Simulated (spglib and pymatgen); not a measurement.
Space group Pbcn (No. 60); a = 4.7361 Å, b = 17.4561 Å, c = 5.0338 Å, α = β = γ = 90.00°

```tsv
atom	site	symmetry	x	y	z
Mn	4c	.2.	0.0000	0.4417	0.2500
V	4c	.2.	0.0000	0.1026	0.2500
Sb	4c	.2.	0.0000	0.2189	0.7500
O	8d	1	0.2442	0.2047	0.4244
O	8d	1	0.2963	0.3664	0.4423
O	8d	1	0.2507	0.0432	0.3878
```

Question: Decompose the zone-centre vibrations into irreducible representations and say which are IR or Raman active.

Answer: Point group mmm, 36 atoms in the primitive cell, 108 modes. Γ = 12Ag + 15B1g + 12B2g + 15B3g + 12Au + 15B1u + 12B2u + 15B3u. Acoustic: B1u + B2u + B3u. IR active: 14B1u + 11B2u + 14B3u. Raman active: 12Ag + 15B1g + 12B2g + 15B3g. Silent: 12Au. (Labels as in phonopy's character tables, standard setting.)

Question: Which tensor components does the point group allow?

Answer: Point group: mmm
Centre of inversion: yes
Chiral (Sohncke) group: no
Spontaneous polarisation: forbidden
Dielectric tensor: 3 independent; non-zero ε11, ε22, ε33
Piezoelectric tensor: all zero
Elastic tensor: 9 independent; non-zero C11, C12, C13, C22, C23, C33, C44, C55, C66

(Cartesian frame: a along x, b in the xy plane; Voigt indices.)

Coordinates from mp-510305 of the Materials Project (computed, not measured). (spglib and pymatgen; tolerance 0.01 Å.)
